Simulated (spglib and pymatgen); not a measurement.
Simulated powder pattern, Co Kα, λ = 1.79026 Å (kinematic, ideal powder, no thermal factors, no anomalous dispersion; the 14 strongest lines at most, above 1 %, up to 2θ = 90°):

```json
[
 {"2θ (°)": "15.76", "I/Imax (%)": "100"},
 {"2θ (°)": "21.94", "I/Imax (%)": "34"},
 {"2θ (°)": "22.79", "I/Imax (%)": "23"},
 {"2θ (°)": "27.13", "I/Imax (%)": "24"},
 {"2θ (°)": "28.51", "I/Imax (%)": "25"},
 {"2θ (°)": "35.15", "I/Imax (%)": "64"},
 {"2θ (°)": "39.00", "I/Imax (%)": "49"},
 {"2θ (°)": "47.72", "I/Imax (%)": "59"},
 {"2θ (°)": "50.29", "I/Imax (%)": "39"},
 {"2θ (°)": "50.77", "I/Imax (%)": "32"},
 {"2θ (°)": "52.02", "I/Imax (%)": "36"},
 {"2θ (°)": "53.91", "I/Imax (%)": "67"},
 {"2θ (°)": "60.82", "I/Imax (%)": "21"},
 {"2θ (°)": "70.98", "I/Imax (%)": "20"}
]
```

Question: Which structure gives this pattern?
(A) Cs2MoS4, Pnma (No. 62), a = 10.1921 Å, b = 7.3025 Å, c = 12.9340 Å, α = β = γ = 90.00°
(B) In(Mo3S4)2, R-3, hexagonal axes (No. 148), a = b = 9.3138 Å, c = 11.4098 Å, α = β = 90.00°, γ = 120.00°
(C) Li2Mo3S4, P1 (No. 1), a = 6.6716 Å, b = 6.6836 Å, c = 6.7108 Å, α = 95.92°, β = 93.72°, γ = 94.73°
(D) Ag(Mo3S4)2, R-3, hexagonal axes (No. 148), a = b = 9.4097 Å, c = 10.9045 Å, α = β = 90.00°, γ = 120.00°

Answer: D, Ag(Mo3S4)2, R-3, hexagonal axes (No. 148), a = b = 9.4097 Å, c = 10.9045 Å, α = β = 90.00°, γ = 120.00°

Other candidates: Li2Mo3S4, DFT-relaxed, Materials Project mp-675779; Cs2MoS4, DFT-relaxed, Materials Project mp-560635; In(Mo3S4)2, DFT-relaxed, Materials Project mp-1104377.

Structure: Materials Project mp-35109, relaxed with DFT. Analysis: spglib and pymatgen, 0.01 Å.
